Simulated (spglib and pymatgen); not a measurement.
**Lu$_{2}$Ni$_{12}$As$_{7}$ in P-6**

Space group P-6 (No. 174); a = 9.2664 Å, b = 9.2664 Å, c = 3.7630 Å, α = 90.00°, β = 90.00°, γ = 120.00°

| atom | site | symmetry | x | y | z |
|---|---|---|---|---|---|
| Lu | 1e | -6.. | 0.6667 | 0.3333 | 0.0000 |
| Lu | 1b | -6.. | 0.0000 | 0.0000 | 0.5000 |
| Ni | 3j | m.. | 0.0526 | 0.5384 | 0.0000 |
| Ni | 3k | m.. | 0.3828 | 0.2886 | 0.5000 |
| Ni | 3j | m.. | 0.2746 | 0.0473 | 0.0000 |
| Ni | 3k | m.. | 0.2179 | 0.4556 | 0.5000 |
| As | 1c | -6.. | 0.3333 | 0.6667 | 0.0000 |
| As | 3k | m.. | 0.4452 | 0.0759 | 0.5000 |
| As | 3j | m.. | 0.2146 | 0.2608 | 0.0000 |

Q: List all atoms of the conventional cell.

A: 21 atoms, in fractional coordinates:

| atom | x | y | z |
|---|---|---|---|
| Lu | 0.6667 | 0.3333 | 0.0000 |
| Lu | 0.0000 | 0.0000 | 0.5000 |
| Ni | 0.0526 | 0.5384 | 0.0000 |
| Ni | 0.4616 | 0.5142 | 0.0000 |
| Ni | 0.4858 | 0.9474 | 0.0000 |
| Ni | 0.3828 | 0.2886 | 0.5000 |
| Ni | 0.7114 | 0.0942 | 0.5000 |
| Ni | 0.9058 | 0.6172 | 0.5000 |
| Ni | 0.2746 | 0.0473 | 0.0000 |
| Ni | 0.7727 | 0.7254 | 0.0000 |
| Ni | 0.9527 | 0.2273 | 0.0000 |
| Ni | 0.2179 | 0.4556 | 0.5000 |
| Ni | 0.2377 | 0.7821 | 0.5000 |
| Ni | 0.5444 | 0.7623 | 0.5000 |
| As | 0.3333 | 0.6667 | 0.0000 |
| As | 0.4452 | 0.0759 | 0.5000 |
| As | 0.6307 | 0.5548 | 0.5000 |
| As | 0.9241 | 0.3693 | 0.5000 |
| As | 0.0462 | 0.7854 | 0.0000 |
| As | 0.2146 | 0.2608 | 0.0000 |
| As | 0.7392 | 0.9538 | 0.0000 |

Coordinates from mp-973921 of the Materials Project (computed, not measured). Worked out with spglib and pymatgen to 0.01 Å.
